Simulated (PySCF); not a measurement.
Gas-phase reaction: 3 C₂H₆ + 2 CO → 2 CH₃CHO (ethanal) + C₄H₁₀ (n-butane)

Computed with PySCF and rigid-rotor harmonic-oscillator thermochemistry at 1 bar. The comparison is the NASA 1993 polynomial table, which mixes measured and estimated data. † marks an energy on the PBE0/def2-TZVP geometry and frequencies; other levels use their own. 6-31G* has spherical d functions here. All species are closed-shell singlets.

PBE0/def2-SVP† gives ΔH°(298 K) = -62.5 kJ.

Question: What does HF/6-31G* give, and where does the table lie?

Answer: HF/6-31G*: 100.9 kJ. Table: 14.4 kJ.
